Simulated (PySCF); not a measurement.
Gas-phase reaction: AlH2Cl + Cl2 + O ⇌ AlCl3.H2O

Computed with PySCF and rigid-rotor harmonic-oscillator thermochemistry at 1 bar. † marks an energy on the PBE0/def2-TZVP geometry and frequencies; other levels use their own. 6-31G* has spherical d functions here. Open shells (unrestricted): O (multiplicity 3, electronic degeneracy 9); the rest are closed-shell singlets. Spin-orbit splitting is ignored; it lowers the true energy and changes the entropy of O. B3LYP is the form with VWN-RPA correlation. Adducts (AlCl3.H2O) have no counterpoise correction, and HF, PBE, BLYP, B3LYP and PBE0 lack dispersion. AlH2Cl, AlCl3.H2O: computed as isolated molecules; such fragments, hydroxides, amides, oligomers or adducts are transient or little studied in the gas. The harmonic model lacks anharmonicity and excited electronic states, which grow with temperature; levels with a mode under 35 cm⁻¹ are left out. Soft modes under 120 cm⁻¹ make the harmonic entropy rough for AlCl3.H2O.

ΔH° and ΔS° at 298 K: B3LYP/6-31G* -1011 kJ, -263 J/K; B3LYP/def2-TZVP† -1012 kJ, -260 J/K; BLYP/def2-TZVP† -995 kJ, -260 J/K.

Q: With the heat capacities included, give log10 K (1 bar) at 600, 1200, 1400, 1600, 2000 K from B3LYP/6-31G*, B3LYP/def2-TZVP†, BLYP/def2-TZVP†.

A: 
```tsv
T (K)	B3LYP/6-31G*	B3LYP/def2-TZVP†	BLYP/def2-TZVP†
600	74.3	74.5	73.1
1200	30.5	30.7	30.0
1400	24.2	24.4	23.8
1600	19.6	19.7	19.2
2000	13.0	13.2	12.8
```
